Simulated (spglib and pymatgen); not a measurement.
TbTc₂ in P6₃/mmc

Space group P6₃/mmc (No. 194); a = b = 5.3533 Å, c = 8.8660 Å, α = β = 90.00°, γ = 120.00°

| atom | site | symmetry | x | y | z |
|---|---|---|---|---|---|
| Tb | 4f | 3m. | 0.3333 | 0.6667 | 0.0629 |
| Tc | 2a | -3m. | 0.0000 | 0.0000 | 0.0000 |
| Tc | 6h | mm2 | 0.3426 | 0.1713 | 0.2500 |

Q: Describe the stacking of atomic layers parallel to (001) and the surface mesh of an ideal cut.

A: Surface mesh 5.353 Å × 5.353 Å, angle 120.0°, area 24.82 Å². The stacking repeats (up to a lateral shift) every 8.866 Å. Layers (atoms within 0.1 Å grouped), per mesh:

```json
[
 {"layer": "1", "height (Å)": "0.00", "atoms": "Tb", "gap to next (Å)": "0.56"},
 {"layer": "2", "height (Å)": "0.56", "atoms": "Tc", "gap to next (Å)": "0.56"},
 {"layer": "3", "height (Å)": "1.12", "atoms": "Tb", "gap to next (Å)": "1.66"},
 {"layer": "4", "height (Å)": "2.77", "atoms": "Tc3", "gap to next (Å)": "1.66"},
 {"layer": "5", "height (Å)": "4.43", "atoms": "Tb", "gap to next (Å)": "0.56"},
 {"layer": "6", "height (Å)": "4.99", "atoms": "Tc", "gap to next (Å)": "0.56"},
 {"layer": "7", "height (Å)": "5.55", "atoms": "Tb", "gap to next (Å)": "1.66"},
 {"layer": "8", "height (Å)": "7.21", "atoms": "Tc3", "gap to next (Å)": "1.66"}
]
```

Coordinates from mp-1102233 of the Materials Project (computed, not measured). Analysis: spglib and pymatgen, 0.01 Å.
